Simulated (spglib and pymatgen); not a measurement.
Hg$_{3}$(SI)$_{2}$ structure problem

Input:

```
CELL_PARAMETERS angstrom
     -4.95328     9.58273     4.83098
      4.95328    -9.58273     4.83098
      4.95328     9.58273    -4.83098
ATOMIC_POSITIONS crystal
  Hg 0.35249 0.00000 0.85249
  Hg 0.64751 0.00000 0.14751
  Hg 0.64751 0.50000 0.64751
  Hg 0.35249 0.50000 0.35249
  Hg 0.24954 0.76588 0.01634
  Hg 0.75046 0.23412 0.98366
  Hg 0.24954 0.23320 0.48366
  Hg 0.75046 0.76680 0.51634
  Hg 0.92244 0.53772 0.38472
  Hg 0.07756 0.46228 0.61528
  Hg 0.65300 0.53772 0.11528
  Hg 0.34700 0.46228 0.88472
  S  0.12383 0.74289 0.86734
  S  0.87617 0.25711 0.13266
  S  0.37555 0.25649 0.63266
  S  0.62445 0.74351 0.36734
  S  0.87617 0.74351 0.61906
  S  0.12383 0.25649 0.38094
  S  0.62445 0.25711 0.88094
  S  0.37555 0.74289 0.11906
  I  0.25852 0.75826 0.50026
  I  0.74148 0.24174 0.49974
  I  0.75800 0.75826 0.99974
  I  0.24200 0.24174 0.00026
  I  0.51486 0.76486 0.75000
  I  0.48514 0.23514 0.25000
  I  0.99161 0.24161 0.75000
  I  0.00839 0.75839 0.25000
```

Q: Reduce this cell to its standard setting and name the space group.

A: Orthorhombic, point group mmm, Pearson symbol oI56; the primitive cell holds 28 atoms. Sites, in one of the equivalent choices of origin:

Space group Imma (No. 74); a = 9.907 Å, b = 19.165 Å, c = 9.662 Å, α = β = γ = 90.00°

```csv
atom,site,symmetry,x,y,z
Hg,8g,.2.,0.2500,0.6025,0.2500
Hg,8i,.m.,0.2337,0.2500,0.0005
Hg,8h,m..,0.0000,0.1153,0.4623
S,16j,1,0.2568,0.1241,0.0003
I,8h,m..,0.0000,0.5003,0.2417
I,4e,mm2,0.0000,0.7500,0.2351
I,4e,mm2,0.0000,0.2500,0.2416
```

Structure: Materials Project mp-29956, relaxed with DFT. By spglib and pymatgen, symprec 0.01 Å.
